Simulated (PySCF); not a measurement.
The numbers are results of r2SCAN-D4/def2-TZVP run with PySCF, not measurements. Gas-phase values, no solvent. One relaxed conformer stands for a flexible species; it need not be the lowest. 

Reference species (SMILES): `F[SiH]F` (neutral, multiplicity 2).

| Property | Result |
|---|---|
| highest occupied spin orbital | -6.08 eV |

Changed species: `F[Si](S)F` (F–Si–S–H torsion 62°) (radical fragment; the reference has radical fragment).

**Question.** What does the change do to the highest occupied spin orbital?

**Answer.** the highest occupied spin orbital rises by 0.03 eV, to -6.05 eV.
